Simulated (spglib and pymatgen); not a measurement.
Space group Fd-3m, origin choice 1 (No. 227); a = 6.549 Å, b = 6.549 Å, c = 6.549 Å, α = 90.00°, β = 90.00°, γ = 90.00°

| atom | site | symmetry | x | y | z |
|---|---|---|---|---|---|
| Be | 16c | .-3m | 0.1250 | 0.1250 | 0.1250 |
| Nb | 8b | -43m | 0.5000 | 0.5000 | 0.5000 |

### Question
Do the factor-group analysis of the Γ-point phonons.

### Answer
Point group m-3m, 6 atoms in the primitive cell, 18 modes. Γ = T2g + A2u + Eu + 3T1u + T2u. Acoustic: T1u. IR active: 2T1u. Raman active: T2g. Silent: A2u + Eu + T2u. (Labels as in phonopy's character tables, standard setting.)

Coordinates from mp-2028 of the Materials Project (computed, not measured). Analysis: spglib and pymatgen, 0.01 Å.
